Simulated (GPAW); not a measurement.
## How far to go with the plane-wave cutoff: CdS (R3m, 2 atoms in the cell)

```xyz
2
Lattice="0.0000 2.8954 2.8954 2.8954 0.0000 2.8954 2.8954 2.8954 0.0000" Properties=species:S:1:pos:R:3 pbc="T T T"
Cd     0.0289     0.0289     0.0289
S      1.4477     1.4477     1.4477
```

Method of the run: PBE, GPAW PAW datasets PBE (gpaw-data 1.0.1) (plane waves; GPAW).

Base settings: mode = pw; ecut = 600 eV; xc = PBE; kpts = 3 3 3; mesh shift (steps) = 0 0 0; occupations.name = fermi-dirac; occupations.width = 0.02 eV; nbands = -6; convergence.forces = 0.001 eV/Å; convergence.bands = -4.

The second cell is the first with its lattice scaled by 0.98.

The mesh stays at the base's, so the ladder's end is converged at best in this setting alone.

Only quantities that move along the ladder and can be compared are tabulated; the gap is left out on so coarse a mesh.

The count of work is k-points × plane waves × bands × iterations; it is no time. 

The starting cell has typed, rounded lattice constants, without a prior relaxation at this level. Its lattice was rescaled by up to half a per cent. One atom was moved a little off its site on purpose. In the base run, with a pressure of about 5 GPa the cell is away from its equilibrium volume at this level.

| ecut | free energy less the last step's (meV/atom) | energy of the compressed cell less the first (meV/atom) | pressure (GPa) | count of work / last |
|---|---|---|---|---|
| 210 eV | 367.47 | 71.60 | -0.46 | 0.048 |
| 240 eV | 298.89 | 71.46 | 4.53 | 0.066 |
| 270 eV | 281.92 | 67.61 | 3.73 | 0.069 |
| 300 eV | 238.98 | 70.68 | 2.43 | 0.085 |
| 330 eV | 174.36 | 66.07 | 1.89 | 0.10 |
| 360 eV | 120.90 | 61.26 | 2.09 | 0.11 |
| 420 eV | 41.76 | 66.65 | 3.48 | 0.15 |
| 480 eV | 12.99 | 65.42 | 4.45 | 0.17 |
| 540 eV | 4.96 | 66.07 | 4.85 | 0.17 |
| 600 eV | 3.17 | 66.01 | 4.92 | 0.24 |
| 660 eV | 2.37 | 66.01 | 4.94 | 0.23 |
| 720 eV | 1.76 | 65.98 | 4.93 | 0.30 |
| 810 eV | 1.00 | 66.00 | 4.94 | 0.32 |
| 900 eV | 0.56 | 66.00 | 4.95 | 0.41 |
| 1050 eV | 0.19 | 66.00 | 4.96 | 0.46 |
| 1200 eV | 0.06 | 65.99 | 4.97 | 0.68 |
| 1440 eV | 0.00 | 65.99 | 4.97 | 1.0 |

Coarsest ecut that holds the pressure within 1 GPa of the last step, with all finer ones: 480 eV, at 0.17 of the last step's count of work; the step before is off by 1.5 GPa.

Coarsest ecut that holds the free energy within 2 meV/atom of the last step, with all finer ones: 720 eV, at 0.30 of the last step's count of work; the step before is off by 2.4 meV/atom.

Coarsest ecut that holds the energy of the compressed cell less the first within 2 meV/atom of the last step, with all finer ones: 420 eV, at 0.15 of the last step's count of work; the step before is off by 4.7 meV/atom.

The energy difference between the two cells stays within 1 meV/atom of the last step's from 420 eV on, the total only from 900 eV on: much of the error is common to both cells and cancels.

Two neighbours can agree and both be off: 210 eV and 240 eV differ by 0.14 meV/atom in the energy of the compressed cell less the first, yet lie about 5.5 meV/atom from the last step.

At the lowest cutoff the pressure lies 5.4 GPa under the last step's, the usual sign of Pulay stress in an incomplete plane-wave basis.
